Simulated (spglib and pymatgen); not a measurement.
# LiMoAsO6: a form to analyse

LiMoAsO6: orthorhombic, a = 9.5726 Å, b = 5.0057 Å, c = 9.0960 Å, α = 90.00°, β = 90.00°, γ = 90.00°.

Q: Give the spacings of the planes (132) and (023) and the angle between them.

A: d(132) = 1.546 Å, d(023) = 1.930 Å, angle between normals 21.4°; both lie in the zone [5 -3 2].

Q: Compute d for (-1 -1 3) and (331) and their interplanar angle.

A: d(-1 -1 3) = 2.503 Å, d(331) = 1.459 Å, angle between normals 115.1°; both lie in the zone [-1 1 0].

Q: Give the spacings of the planes (-2 3 1) and (0 -2 3) and the angle between them.

A: d(-2 3 1) = 1.552 Å, d(0 -2 3) = 1.930 Å, angle between normals 127.5°; both lie in the zone [11 6 4].

Coordinates from mp-560015 of the Materials Project (computed, not measured). Worked out with spglib and pymatgen to 0.01 Å.
